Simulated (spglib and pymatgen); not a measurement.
```yaml
crystal:
  lattice:
    - [4.43538, 2.56076, 4.31680]
    - [-4.43538, 2.56076, 4.31680]
    - [0.00000, -5.12153, 4.31680]
  atoms:
    - { symbol: Tb, position: [0.33572, 0.33572, 0.33572] }
    - { symbol: Tb, position: [0.66428, 0.66428, 0.66428] }
    - { symbol: Zn, position: [0.35048, 0.83864, 0.35048] }
    - { symbol: Zn, position: [0.64952, 0.16136, 0.64952] }
    - { symbol: Zn, position: [0.35048, 0.35048, 0.83864] }
    - { symbol: Zn, position: [0.64952, 0.64952, 0.16136] }
    - { symbol: Zn, position: [0.83864, 0.35048, 0.35048] }
    - { symbol: Zn, position: [0.16136, 0.64952, 0.64952] }
    - { symbol: Zn, position: [0.29583, 0.00000, 0.70417] }
    - { symbol: Zn, position: [0.70417, 0.00000, 0.29583] }
    - { symbol: Zn, position: [0.70417, 0.29583, 0.00000] }
    - { symbol: Zn, position: [0.29583, 0.70417, 0.00000] }
    - { symbol: Zn, position: [0.00000, 0.70417, 0.29583] }
    - { symbol: Zn, position: [0.00000, 0.29583, 0.70417] }
    - { symbol: Zn, position: [0.90063, 0.90063, 0.90063] }
    - { symbol: Zn, position: [0.09937, 0.09937, 0.09937] }
    - { symbol: Zn, position: [0.00000, 0.00000, 0.50000] }
    - { symbol: Zn, position: [0.50000, 0.00000, 0.00000] }
    - { symbol: Zn, position: [0.00000, 0.50000, 0.00000] }
```

Q: Compute the reciprocal basis b1, b2, b3 (a_i·b_j = 2π δ_ij).

A: rows in 1/Å:
```
 0.7083   0.4089   0.4852
-0.7083   0.4089   0.4852
 0.0000  -0.8179   0.4852
```

Zone volume 0.8432 Å⁻³.

Q: Reduce the Γ-centred 6×6×6 Monkhorst–Pack mesh by symmetry and time reversal: how many points are left?

A: 32 of 216.

Coordinates from mp-568012 of the Materials Project (computed, not measured). Worked out with spglib and pymatgen to 0.01 Å.
